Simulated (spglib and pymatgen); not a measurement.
Space group P4₂/nmc, origin choice 1 (No. 137); a = 5.3363 Å, b = 5.3363 Å, c = 7.4453 Å, α = 90.00°, β = 90.00°, γ = 90.00°

```csv
atom,site,symmetry,x,y,z
Er,2a,-4m2,0.0000,0.0000,0.0000
B,8g,.m.,0.3314,0.0000,0.3512
Rh,8g,.m.,0.0000,0.2486,0.3544
```

Question: Which reflections appear in the electron diffraction pattern down [011]?

Answer: one of each Friedel pair, out to 0.79 1/Å (kinematic intensities, thin crystal, no double diffraction; above 0.5 % of the strongest):

```
hkl     g (1/Å)  d (Å)  I (%)
------  -------  -----  -----
200       0.375  2.668     25
2 1 -1    0.440  2.273     67
2 -1 1    0.440  2.273     67
0 2 -2    0.461  2.169     11
1 2 -2    0.498  2.009     28
1 -2 2    0.498  2.009     28
2 2 -2    0.594  1.683     31
2 -2 2    0.594  1.683     31
3 1 -1    0.608  1.646    1.6
3 -1 1    0.608  1.646    1.6
0 3 -3    0.692  1.446     57
3 2 -2    0.727  1.375    6.4
3 -2 2    0.727  1.375    6.4
400       0.750  1.334    100
2 3 -3    0.787  1.271    0.6
2 -3 3    0.787  1.271    0.6
```

Coordinates from mp-8408 of the Materials Project (computed, not measured). Worked out with spglib and pymatgen to 0.01 Å.
